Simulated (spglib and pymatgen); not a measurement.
TiMnCr structure problem

Space group Amm2 (No. 38); a = 7.5317 Å, b = 5.0023 Å, c = 8.7900 Å, α = 90.00°, β = 90.00°, γ = 90.00°

```tsv
atom	site	symmetry	x	y	z
Ti	4c	.m.	0.1895	0.0000	0.6668
Ti	4c	.m.	0.3122	0.0000	0.3339
Mn	2a	mm2	0.0000	0.0000	0.1692
Mn	4e	m..	0.5000	0.2546	0.0854
Mn	2b	mm2	0.5000	0.5000	0.3301
Cr	4c	.m.	0.2474	0.0000	0.9996
Cr	4d	m..	0.0000	0.2415	0.4147
```

Q: List the spots of the zero-order Laue zone for the beam along [111].

A: one of each Friedel pair, out to 0.92 1/Å (kinematic intensities, thin crystal, no double diffraction; above 0.5 % of the strongest):

```
hkl      g (1/Å)  d (Å)  I (%)
-------  -------  -----  -----
0 1 -1     0.230  4.348    2.0
2 -1 -1    0.351  2.846    0.6
0 2 -2     0.460  2.174     21
2 1 -3     0.476  2.099    100
2 -2 0     0.480  2.083     97
2 2 -4     0.661  1.512    0.5
2 -3 1     0.666  1.502    0.7
0 3 -3     0.690  1.449     15
4 0 -4     0.699  1.430    1.3
4 -2 -2    0.703  1.423    1.1
4 1 -5     0.803  1.245    7.7
4 -3 -1    0.809  1.236    8.0
0 4 -4     0.920  1.087    4.5
```

Structure: Materials Project mp-1216946, relaxed with DFT. (spglib and pymatgen; tolerance 0.01 Å.)
